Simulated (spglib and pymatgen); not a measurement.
Simulated powder pattern, Cu Kα, λ = 1.54184 Å (kinematic, ideal powder, no thermal factors, no anomalous dispersion; the 14 strongest lines at most, above 1 %, up to 2θ = 90°):

| 2θ (°) | I/Imax (%) |
|---|---|
| 23.02 | 26 |
| 27.38 | 100 |
| 29.50 | 19 |
| 37.75 | 16 |
| 40.43 | 25 |
| 49.52 | 20 |
| 50.84 | 25 |
| 51.05 | 18 |
| 56.50 | 4.7 |
| 65.77 | 17 |
| 67.06 | 7.9 |
| 75.96 | 7.7 |
| 81.15 | 6.4 |
| 81.31 | 9.4 |

Question: To which candidate does the pattern belong?
A. Ba3Sr, P6₃/mmc (No. 194), a = b = 9.0895 Å, c = 7.2286 Å, α = β = 90.00°, γ = 120.00°
B. Co4H, P-3m1 (No. 164), a = b = 2.5172 Å, c = 8.0940 Å, α = β = 90.00°, γ = 120.00°
C. Ba3Ca, P6₃/mmc (No. 194), a = b = 8.9040 Å, c = 7.0732 Å, α = β = 90.00°, γ = 120.00°
D. BaH2, P6₃/mmc (No. 194), a = b = 4.4620 Å, c = 6.0553 Å, α = β = 90.00°, γ = 120.00°

Answer: D, BaH2, P6₃/mmc (No. 194), a = b = 4.4620 Å, c = 6.0553 Å, α = β = 90.00°, γ = 120.00°

Other candidates: Co4H, DFT-relaxed, Materials Project mp-1226072; Ba3Sr, DFT-relaxed, Materials Project mp-1183369; Ba3Ca, DFT-relaxed, Materials Project mp-1183374.

Structure: Materials Project mp-1182102, relaxed with DFT. Worked out with spglib and pymatgen to 0.01 Å.
